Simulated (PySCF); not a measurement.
Gas-phase reaction: 4 B(CH3)3 ⇌ 4 BH3 + 3 C4H8 (cyclic)

Method: PySCF energies plus ideal-gas RRHO corrections (1 bar). † marks an energy on the PBE0/def2-TZVP geometry and frequencies; other levels use their own. 6-31G* has spherical d functions here. All species are closed-shell singlets. B3LYP is the form with VWN-RPA correlation. Methyl groups turn as free rotors in B(CH3)3. The harmonic model lacks anharmonicity and excited electronic states, which grow with temperature; levels with a mode under 35 cm⁻¹ are left out.

ΔH° and ΔS° at 298 K: B3LYP/6-31G* 881 kJ, 275 J/K; B3LYP/def2-TZVP† 945 kJ, 272 J/K; HF/6-31G* 809 kJ, 276 J/K; PBE/def2-SVP 981 kJ, 276 J/K; PBE/def2-TZVP† 980 kJ, 272 J/K; PBE0/def2-TZVP 971 kJ, 272 J/K.

### Question
With the heat capacities included, give log10 K (1 bar) at 600, 800, 1200, 1600, 2500 K from B3LYP/6-31G*, B3LYP/def2-TZVP†, HF/6-31G*, PBE/def2-SVP, PBE/def2-TZVP†, PBE0/def2-TZVP.

### Answer
```json
[
 {"T (K)": "600", "B3LYP/6-31G*": "-62.5", "B3LYP/def2-TZVP†": "-68.2", "HF/6-31G*": "-56.1", "PBE/def2-SVP": "-71.2", "PBE/def2-TZVP†": "-71.3", "PBE0/def2-TZVP": "-70.5"},
 {"T (K)": "800", "B3LYP/6-31G*": "-43.3", "B3LYP/def2-TZVP†": "-47.7", "HF/6-31G*": "-38.6", "PBE/def2-SVP": "-49.9", "PBE/def2-TZVP†": "-50.0", "PBE0/def2-TZVP": "-49.4"},
 {"T (K)": "1200", "B3LYP/6-31G*": "-24.1", "B3LYP/def2-TZVP†": "-27.2", "HF/6-31G*": "-21.0", "PBE/def2-SVP": "-28.6", "PBE/def2-TZVP†": "-28.7", "PBE0/def2-TZVP": "-28.3"},
 {"T (K)": "1600", "B3LYP/6-31G*": "-14.5", "B3LYP/def2-TZVP†": "-16.9", "HF/6-31G*": "-12.1", "PBE/def2-SVP": "-17.9", "PBE/def2-TZVP†": "-18.0", "PBE0/def2-TZVP": "-17.7"},
 {"T (K)": "2500", "B3LYP/6-31G*": "-4.0", "B3LYP/def2-TZVP†": "-5.7", "HF/6-31G*": "-2.5", "PBE/def2-SVP": "-6.3", "PBE/def2-TZVP†": "-6.4", "PBE0/def2-TZVP": "-6.3"}
]
```
